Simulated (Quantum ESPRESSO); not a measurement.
Field gradients of Tl2TeCl6 from the PAW reconstruction of the field gradient on a scalar-relativistic PBE ground state (a modified build of Quantum ESPRESSO, JTH datasets). The input of pw.x:

```
&CONTROL
  calculation = 'scf'
  prefix = 'x'
  pseudo_dir = './pseudo'
  outdir = './out'
  tprnfor = .true.
/
&SYSTEM
  ibrav = 0
  nat = 9
  ntyp = 3
  ecutwfc = 50
  ecutrho = 200
  occupations = 'fixed'
  nbnd = 41
/
&ELECTRONS
  conv_thr = 1e-11
/
ATOMIC_SPECIES
Tl 204.380 Tl.GGA_PBE-JTH.UPF
Te 127.600 Te.GGA_PBE-JTH.UPF
Cl 35.450 Cl.GGA_PBE-JTH.UPF
CELL_PARAMETERS angstrom
   -0.000000000000     5.016062700000     5.168064600000
    5.016062700000    -0.000000000000     5.168064600000
    5.016062700000     5.016062700000     0.000000000000
ATOMIC_POSITIONS crystal
Tl     0.250000000000     0.250000000000     0.250000000000
Tl     0.750000000000     0.750000000000     0.750000000000
Te     0.000000000000     0.000000000000    -0.000000000000
Cl     0.745453317300     0.254546682700     0.745453317300
Cl     0.254546682700     0.745453317300     0.254546682700
Cl     0.745453317300     0.254546682700     0.254546682700
Cl     0.254546682700     0.745453317300     0.745453317300
Cl     0.751817057500     0.751817057500     0.248182942500
Cl     0.248182942500     0.248182942500     0.751817057500
K_POINTS automatic
4 4 4 0 0 0
```
The cell was made here from a computed Materials Project entry: strained by +2 % along the cube axis and by -1 % across it, atoms relaxed (PBE without dispersion, pw.x of Quantum ESPRESSO, symmetry kept). The parent is Tl2TeCl6 in Fm-3m; whether this form has been observed was not checked. Stability against distortions was not tested.

Vzz is the sum of three terms, each taken along its main axis: the smooth valence density, the ions (nucleus and frozen core) with the augmentation charges of all other spheres, and the all-electron minus smooth density in the atom's own sphere. The split hangs on the datasets.  Cores are frozen. Against all-electron runs on small test molecules, this scheme's |Vzz| missed by −3 to −9 % on Cl. Tl, Te had no test against all-electron runs. Spin–orbit coupling is left out, a limit on Tl, Te.

| site | smooth valence density | ions and other spheres | own sphere | Vzz (a.u.) |
|---|---|---|---|---|
| Tl (atoms 1, 2) | -0.001 | 0.001 | ? | ? |
| Te (atom 3) | 0.006 | -0.005 | ? | ? |
| Cl1 (atoms 4, 5, 6, 7) | -0.007 | 0.132 | ? | ? |
| Cl2 (atoms 8, 9) | -0.009 | 0.130 | ? | ? |

Task: Some entries are withheld; supply them.

Result: 
- Tl (atoms 1, 2), own sphere: 0.034
- Tl (atoms 1, 2), Vzz (a.u.): 0.034
- Te (atom 3), own sphere: 0.151
- Te (atom 3), Vzz (a.u.): 0.152
- Cl1 (atoms 4, 5, 6, 7), own sphere: 1.427
- Cl1 (atoms 4, 5, 6, 7), Vzz (a.u.): 1.551
- Cl2 (atoms 8, 9), own sphere: 1.393
- Cl2 (atoms 8, 9), Vzz (a.u.): 1.515
